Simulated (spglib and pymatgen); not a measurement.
K3(CuO2)2: orthorhombic, a = 6.0966 Å, b = 8.9520 Å, c = 10.8596 Å, α = 90.00°, β = 90.00°, γ = 90.00°.

Compute d for (1 -1 2) and (-1 1 3) and their interplanar angle.

d(1 -1 2) = 3.694 Å, d(-1 1 3) = 2.940 Å, angle between normals 82.8°; both lie in the zone [-1 -1 0].

Compute d for (-2 2 1) and (-2 3 3) and their interplanar angle.

d(-2 2 1) = 2.454 Å, d(-2 3 3) = 1.837 Å, angle between normals 20.3°; both lie in the zone [3 4 -2].

Compute d for (1 -2 2) and (1 -2 1) and their interplanar angle.

d(1 -2 2) = 3.005 Å, d(1 -2 1) = 3.424 Å, angle between normals 15.2°; both lie in the zone [210].

The structure is the DFT-relaxed one (GGA, GGA+U or r2SCAN) of Materials Project entry mp-1188268. (spglib and pymatgen; tolerance 0.01 Å.)
